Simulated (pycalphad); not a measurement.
## Effect of Al content in Mg-Al-Li

Source of the numbers: pycalphad with the COST 507 light-alloy database (1999); pressure 1 atm. The database dates from 1999; later assessments differ in places, in temperatures and in the compounds included. Phase fractions are per mole of atoms. Kinetics are ignored, which matters at the lower temperatures.

Q: One of these alloys has its liquidus at 633 °C, its solidus at 594 °C, and holds HCP_A3 1.00 at 202 °C. Which?
A. Mg-1.36Al-0.49Li (at.%)
B. Mg-0.68Al-0.49Li (at.%)
C. Mg-2.72Al-0.49Li (at.%)
D. Mg-0.34Al-0.49Li (at.%)
E. Mg-1.02Al-0.49Li (at.%)

A: C, Mg-2.72Al-0.49Li (at.%). The others: Mg-0.34Al-0.49Li (at.%), liquidus 647, solidus 642; Mg-0.68Al-0.49Li (at.%), liquidus 645, solidus 635; Mg-1.02Al-0.49Li (at.%), liquidus 643, solidus 629; Mg-1.36Al-0.49Li (at.%), liquidus 641, solidus 622

HCP_A3 is hcp.
